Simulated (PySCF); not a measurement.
Gas-phase reaction: GeH2 + H2O + 3 O → Ge(OH)4

Energies from PySCF, thermal terms from the rigid-rotor harmonic-oscillator model, ideal gas at 1 bar. † marks an energy on the PBE0/def2-TZVP geometry and frequencies; other levels use their own. 6-31G* has spherical d functions here. Open shells (unrestricted): O (multiplicity 3); the rest are closed-shell singlets. Spin-orbit splitting is ignored; it lowers the true energy and changes the entropy of O. Ge: all electrons, no relativistic terms. GeH2, Ge(OH)4: computed as isolated molecules; such fragments, hydroxides, amides, oligomers or adducts are transient or little studied in the gas.

PBE/def2-TZVP† gives ΔH°(298 K) = -1803 kJ.

Task: What do HF/6-31G*, PBE0/def2-QZVP†, HF/def2-TZVP† give?

Result: HF/6-31G*: -980 kJ; PBE0/def2-QZVP†: -1732 kJ; HF/def2-TZVP†: -1089 kJ. For scale, ΔH°(298 K) is -1803 kJ at this level, -1749 kJ at ωB97M-V/def2-TZVP†, and runs from -2682 to -980 kJ over the 20 levels computed.
